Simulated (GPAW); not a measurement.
# Collinear magnetic orders of Co2 Ru8 Co2 0001 with GPAW, part 2 of 2

Wanted: the moments of Co2 Ru8 Co2 0001 and the energy of each order that was tried.

GPAW 26.7.0; PBE; plane waves with GPAW's PAW setups, scalar-relativistic.

So far. Step 2 (Run 1 (ferro ++++)): After 63 cycles the largest moment stands at 1.85 μB.

### Step 3. Run 2 (antiferro ++--)

Reversing part of the moments tests the sign of the couplings between them.

File order2.py:

```python
import json
import numpy as np
from ase import Atoms
from ase.parallel import paropen, parprint
from gpaw import GPAW

atoms = Atoms(['Co', 'Co', 'Ru', 'Ru', 'Ru', 'Ru', 'Ru', 'Ru', 'Ru', 'Ru', 'Co', 'Co'],
    cell=[[2.706, 0.0, 0.0],
         [-1.353, 2.343465, 0.0],
         [0.0, 0.0, 34.4082]],
    scaled_positions=[[0.0, 0.0, 0.174377],
         [0.333333, 0.666667, 0.225248],
         [0.0, 0.0, 0.281849],
         [0.333333, 0.666667, 0.344178],
         [0.0, 0.0, 0.406507],
         [0.333333, 0.666667, 0.468836],
         [0.0, 0.0, 0.531164],
         [0.333333, 0.666667, 0.593493],
         [0.0, 0.0, 0.655822],
         [0.333333, 0.666667, 0.718151],
         [0.0, 0.0, 0.774752],
         [0.333333, 0.666667, 0.825623]],
    pbc=True,
    magmoms=[1.8, 1.8, 0.0, 0.0, 0.0, 0.0, 0.0, 0.0, 0.0, 0.0, -1.8, -1.8])
atoms.calc = GPAW(mode={'name': 'pw', 'ecut': 450},
    xc='PBE',
    kpts={'size': (20, 20, 1), 'gamma': True},
    occupations={'name': 'fermi-dirac', 'width': 0.05},
    convergence={'density': 1e-05, 'energy': 1e-05},
    maxiter=250,
    mixer={'name': 'pulay', 'beta': 0.03, 'nmaxold': 8, 'weight': 100},
    symmetry={'tolerance': 1e-4},
    txt='order2.txt')
e = atoms.get_potential_energy(force_consistent=True)
res = {'free_energy': e, 'energy_sigma0': atoms.get_potential_energy(), 'fermi_energy': atoms.calc.get_fermi_level()}
res['moments'] = atoms.get_magnetic_moments().tolist()
res['total'] = atoms.get_magnetic_moment()
parprint('site moments (muB):', np.round(res['moments'], 3))
parprint(f"total moment: {res['total']:.3f} muB")
parprint(f'free energy: {e:.6f} eV')
atoms.calc.write('order2.gpw')
with paropen('results.json', 'w') as f:
    json.dump(res, f)
```

On the command line:

```console
> OMP_NUM_THREADS=1 mpirun -n 4 gpaw python order2.py > order2.log
```

Numbers of over 12 decimals in the logs are rounded to 6 here.

Output:

```text
site moments (muB): [ 1.844  1.474 -0.029 -0.052  0.027  0.006 -0.006 -0.027  0.052  0.029
 -1.474 -1.844]
total moment: -0.000 muB
free energy: -105.296197 eV

--- order2.txt ---
Input parameters:
  mode=PW(ecut=450),
  convergence={'density': 1e-05, 'energy': 1e-05},
  kpts=MonkhorstPack(size=(20, 20, 1), gamma=True),
  maxiter=250,
  mixer=Pulay(name='pulay', nmaxold=8, beta=0.03, weight=100, sigma=0.015, g_ss=None),
  occupations=Occupations(name='fermi-dirac', width=0.05),
  symmetry=Symmetry(tolerance=0.0001),
  xc=XC(name='PBE')

Diagonalizing LCAO Hamiltonian
Converting LCAO to pw mode

        Co

       Co

        Ru

       Ru

        Ru

       Ru
        Ru

       Ru

        Ru

       Ru

        Co

       Co

Atoms  # Å, Bohr magnetons
|    | symbol |         x |        y |         z |    initial magnetic moments |
|----|--------|-----------|----------|-----------|-----------------------------|
|  0 |     Co |  0.000000 | 0.000000 |  5.999999 | ( 0.0000,  0.0000,  1.8000) |
|  1 |     Co | -0.000001 | 1.562311 |  7.750378 | ( 0.0000,  0.0000,  1.8000) |
|  2 |     Ru |  0.000000 | 0.000000 |  9.697917 | ( 0.0000,  0.0000,  0.0000) |
|  3 |     Ru | -0.000001 | 1.562311 | 11.842545 | ( 0.0000,  0.0000,  0.0000) |
|  4 |     Ru |  0.000000 | 0.000000 | 13.987174 | ( 0.0000,  0.0000,  0.0000) |
|  5 |     Ru | -0.000001 | 1.562311 | 16.131803 | ( 0.0000,  0.0000,  0.0000) |
|  6 |     Ru |  0.000000 | 0.000000 | 18.276397 | ( 0.0000,  0.0000,  0.0000) |
|  7 |     Ru | -0.000001 | 1.562311 | 20.421026 | ( 0.0000,  0.0000,  0.0000) |
|  8 |     Ru |  0.000000 | 0.000000 | 22.565655 | ( 0.0000,  0.0000,  0.0000) |
|  9 |     Ru | -0.000001 | 1.562311 | 24.710283 | ( 0.0000,  0.0000,  0.0000) |
| 10 |     Co |  0.000000 | 0.000000 | 26.657822 | ( 0.0000,  0.0000, -1.8000) |
| 11 |     Co | -0.000001 | 1.562311 | 28.408201 | ( 0.0000,  0.0000, -1.8000) |

Unit cell  # Å
| periodic |         x |        y |         z |   lengths |     angles |
|----------|-----------|----------|-----------|-----------|------------|
|      yes |  2.706000 | 0.000000 |  0.000000 |  2.706000 |  90.000000 |
|      yes | -1.353000 | 2.343465 |  0.000000 |  2.706000 |  90.000000 |
|      yes |  0.000000 | 0.000000 | 34.408200 | 34.408200 | 119.999997 |

Number of symmetries: 6

BZ-sampling:
  Number of BZ points: 400
  Number of IBZ points: 44

  Monkhorst-Pack size: [20, 20, 1]
  Monkhorst-Pack shift: [0.025, 0.025, 0.0]

Plane wave coefficients: 4787
Cutoff: 450.000000 eV

Spin-components: 2 (collinear spins)
Bands:           103
Projectors:      72
Spin-degeneracy: 1
Datatype:        complex128

Parallelization:
  kpt:    4
  domain: 1
  band:   1

Density:
  Valence electrons: 164.0
  Components: 2
  Grid points: [ 14  14 175]
  Charge: 0.0  # |e|

Potential:
  Grid points: [ 14  14 175]

[... setups left out ...]
Reference energy: -1137571.839486  # eV

eigensolver:
  PPCG
  Converge bands: occupied
  niter=2

density mixing:
  Pulay-Mixer
  Linear mixing parameters: 0.03
  Old densities: 8
  Fourier metric: weight=100, sigma=0.015

occupation numbers:
  Fermi-Dirac:
    width: 0.0500  # eV

poisson solver:
  ecut: 3600.000000  # eV

xc functional:
  name: PBE with 2 nearest neighbor stencil

convergence criteria:
- Maximum integral of absolute [dens]ity change: 1e-05 electrons / valence electron
- Maximum [total energy] change in last 3 cyles: 1e-05 eV / valence electron
- Maximum integral of absolute [eigenst]ate change: 4e-08 eV^2 / valence electron
maximum number of iterations: 250

SCF iterations
|iter     |      energy | eigst |  dens |  magmom |
|---------|-------------|-------|-------|---------|
|iter:   1|       0s | -127.565906 | +0.32 |       |  -0.0000|
|iter:   2|      22s | -370.790068 | +0.70 | -0.74 |  -0.0000|
|iter:   3|      45s | -111.300186 | +0.10 | -0.46 |  -0.0000|
|iter:   4|      68s | -114.579632 | -1.01 | -1.04 |  +0.0001|
|iter:   5|      91s | -120.043376 | -1.70 | -1.01 |  -0.0013|
|iter:   6|     113s | -117.745775 | -1.90 | -0.87 |  -0.0041|
|iter:   7|     136s | -112.755935 | -1.85 | -0.93 |  -0.0015|
|iter:   8|     159s | -108.316025 | -1.42 | -1.08 |  +0.0023|
|iter:   9|     181s | -107.362960 | -2.06 | -1.20 |  -0.0019|
|iter:  10|     204s | -107.174268 | -1.55 | -1.25 |  -0.0029|
[... 47 iterations left out ...]
|iter:  58|    1194s | -105.250401c| -8.06c| -4.40 |  -0.0000|
|iter:  59|    1204s | -105.250401c| -8.15c| -4.46 |  -0.0000|
|iter:  60|    1215s | -105.250400c| -7.74c| -4.50 |  -0.0000|
|iter:  61|    1226s | -105.250402c| -8.12c| -4.69 |  -0.0000|
|iter:  62|    1237s | -105.250402c| -8.30c| -4.72 |  -0.0000|
|iter:  63|    1247s | -105.250402c| -8.68c| -4.78 |  -0.0000|
|iter:  64|    1258s | -105.250402c| -8.55c| -4.81 |  -0.0000|
|iter:  65|    1269s | -105.250402c| -8.76c| -4.85 |  -0.0000|
|iter:  66|    1280s | -105.250402c| -8.75c| -4.92 |  -0.0000|
|iter:  67|    1290s | -105.250402c| -8.91c| -5.04c|  -0.0000|

Converged in 67 steps
Energy contributions relative to reference atoms: (reference = -1137571.839486)

Energy contributions:
  Kinetic:          14.009348
  Coulomb:         -37.682845
  Zero:             -0.509357
  External:          0.000000
  Xc:              -81.021754
  Entropy:          -0.091589
  Spinorbit:         0.000000
  ----------------------------
  Free energy:    -105.296197
  Extrapolated:   -105.250402

dipole moment: (-43.160704, -35.676827, -0.000073)  # |e|*Ang

Total magnetic moment: (0.000000, 0.000000, -0.000006)

Local magnetic moments
|        x |        y |         z |
|----------|----------|-----------|
| 0.000000 | 0.000000 |  1.844049 |  # Co   0
| 0.000000 | 0.000000 |  1.474032 |  # Co   1
| 0.000000 | 0.000000 | -0.029182 |  # Ru   2
| 0.000000 | 0.000000 | -0.052186 |  # Ru   3
| 0.000000 | 0.000000 |  0.027386 |  # Ru   4
| 0.000000 | 0.000000 |  0.006156 |  # Ru   5
| 0.000000 | 0.000000 | -0.006157 |  # Ru   6
| 0.000000 | 0.000000 | -0.027386 |  # Ru   7
| 0.000000 | 0.000000 |  0.052189 |  # Ru   8
| 0.000000 | 0.000000 |  0.029181 |  # Ru   9
| 0.000000 | 0.000000 | -1.474041 |  # Co  10
| 0.000000 | 0.000000 | -1.844048 |  # Co  11

Fermi level: 7.527
Eigenvalues  # (at kpt = [-0.000, -0.000, 0.000])
| band index |      eig [eV] | occ [0-1] |      eig [eV] | occ [0-1] |
|------------|---------------|-----------|---------------|-----------|
|          0 |       -65.614 |     1.000 |       -65.614 |     1.000 |
|        ... |               |           |               |           |
|         80 |         6.627 |     1.000 |         6.627 |     1.000 |
|         81 |         6.627 |     1.000 |         6.627 |     1.000 |
|         82 |         6.876 |     1.000 |         6.876 |     1.000 |
|         83 |         6.876 |     1.000 |         6.876 |     1.000 |
|         84 |         7.208 |     0.998 |         7.208 |     0.998 |
|         85 |         7.245 |     0.996 |         7.245 |     0.996 |
|         86 |         7.245 |     0.996 |         7.245 |     0.996 |
|         87 |         7.274 |     0.994 |         7.274 |     0.994 |
|         88 |         7.598 |     0.195 |         7.598 |     0.195 |
|         89 |         7.598 |     0.195 |         7.598 |     0.195 |
|         90 |         7.960 |     0.000 |         7.960 |     0.000 |
|         91 |         7.960 |     0.000 |         7.960 |     0.000 |
|         92 |         8.046 |     0.000 |         8.046 |     0.000 |
|         93 |         8.268 |     0.000 |         8.268 |     0.000 |
|         94 |         8.268 |     0.000 |         8.268 |     0.000 |
|         95 |         8.411 |     0.000 |         8.411 |     0.000 |
|        ... |               |           |               |           |
|        102 |         8.773 |     0.000 |         8.773 |     0.000 |

No gap
No difference between direct/indirect transitions
```

It took 22 min on 4 MPI ranks of Arm Neoverse V1, shared host; peak memory 1.8 GiB.

Spin moment in the augmentation sphere by atom:

| atom | spin moment in the augmentation sphere (μB) |
| --- | --- |
| Co1 | 1.84 |
| Co2 | 1.47 |
| Ru3 | -0.03 |
| Ru4 | -0.05 |
| Ru5 | 0.03 |
| Ru6 | 0.01 |
| Ru7 | -0.01 |
| Ru8 | -0.03 |
| Ru9 | 0.05 |
| Ru10 | 0.03 |
| Co11 | -1.47 |
| Co12 | -1.84 |

Read from the output:

```yaml
magnetization: 0 μB
final_state: antiferromagnetic
```

It lies 0.831 meV a seeded atom over the first start, and its largest moment is 1.84 μB against 1.85 μB.

### Step 4. Order 3, typed as no spin polarisation

This run holds no moments, which gives a state to set the others against.

nospin.py is the script of step 3 with these lines changed:

```diff
@@ -22,4 +22,3 @@
          [0.333333, 0.666667, 0.825623]],
-    pbc=True,
-    magmoms=[1.8, 1.8, 0.0, 0.0, 0.0, 0.0, 0.0, 0.0, 0.0, 0.0, -1.8, -1.8])
+    pbc=True)
 atoms.calc = GPAW(mode={'name': 'pw', 'ecut': 450},
@@ -32,11 +31,7 @@
     symmetry={'tolerance': 1e-4},
-    txt='order2.txt')
+    txt='nospin.txt')
 e = atoms.get_potential_energy(force_consistent=True)
 res = {'free_energy': e, 'energy_sigma0': atoms.get_potential_energy(), 'fermi_energy': atoms.calc.get_fermi_level()}
-res['moments'] = atoms.get_magnetic_moments().tolist()
-res['total'] = atoms.get_magnetic_moment()
-parprint('site moments (muB):', np.round(res['moments'], 3))
-parprint(f"total moment: {res['total']:.3f} muB")
 parprint(f'free energy: {e:.6f} eV')
-atoms.calc.write('order2.gpw')
+atoms.calc.write('nospin.gpw')
 with paropen('results.json', 'w') as f:
```

On the command line:

```console
> OMP_NUM_THREADS=1 mpirun -n 4 gpaw python nospin.py > nospin.log
```

Output:

```text
free energy: -104.167803 eV

--- nospin.txt ---
Input parameters:
  mode=PW(ecut=450),
  convergence={'density': 1e-05, 'energy': 1e-05},
  kpts=MonkhorstPack(size=(20, 20, 1), gamma=True),
  maxiter=250,
  mixer=Pulay(name='pulay', nmaxold=8, beta=0.03, weight=100, sigma=0.015, g_ss=None),
  occupations=Occupations(name='fermi-dirac', width=0.05),
  symmetry=Symmetry(tolerance=0.0001),
  xc=XC(name='PBE')

[...]
|        ... |               |           |
|         80 |         6.462 |     2.000 |
|         81 |         6.581 |     2.000 |
|         82 |         6.581 |     2.000 |
|         83 |         6.874 |     2.000 |
[...]
|         93 |         7.788 |     0.000 |
|         94 |         7.951 |     0.000 |
|         95 |         8.108 |     0.000 |
|        ... |               |           |
|        102 |         8.492 |     0.000 |

No gap
No difference between direct/indirect transitions


[key lines of the parts left out:]
Free energy:    -104.167803
Converged in 58 steps
dipole moment: (-43.130095, -35.700549, -0.000070)  # |e|*Ang
Fermi level: 7.345
```

It took 10 min on 4 MPI ranks; peak memory 1.4 GiB.

This step gave:

| Item | Value |
| --- | --- |
| final state | non-magnetic (no spin polarisation) |

It lies 283 meV a seeded atom over the first start.

### Step 5. The states side by side

These are free energies at a smearing of 0.05 eV, so its entropy term is in the differences. They are divided by the number of seeded atoms, so that cells of unlike size compare.

Orders:

| start | final state | typed order kept | energy over the lowest (meV a seeded atom) | largest site moment (μB) | net moment (μB a primitive cell) | mesh matched | CPU time (s) |
| --- | --- | --- | --- | --- | --- | --- | --- |
| ferro ++++ | ferromagnetic | yes | 0 | 1.845 | 6.465 | yes | 5354 |
| antiferro ++-- | antiferromagnetic | yes | 0.8313 | 1.844 | 0 | yes | 5328 |
| no spin polarisation | non-magnetic | - | 282.9 | 0 | 0 | yes | 2410 |

### Step 6. Summary of results

```
lowest state found                 : ferromagnetic (typed ferro ++++)
largest site moment                : 1.85 μB
next state                         : antiferromagnetic, 0.831 meV a seeded atom higher
energy gained by spin polarisation : 283 meV a seeded atom
```

The lowest state found is ferromagnetic, reached from the start ferro ++++, with moments up to 1.85 μB. The two lowest states lie so close that the mesh, the functional or spin–orbit coupling could swap them. This is the lowest of 3 finished starts, no proof of the ground state.

[Logs and program files are shortened in this print: banners, set-up blocks, solver, clock and traceback lines can be left out without a mark of their own.]

[Logs are printed without paths, hosts, clocks, repeated set-up lines and the standing remarks that a program may print on its own settings, such as how far it seeks lower states.]

[Hosts, paths, dates, database ids (printed as entryN), source tags and the programs' standing remarks are cut or masked in the printed files.]

[Where a cell is said to come from a database of computed structures, the database is the Materials Project.]
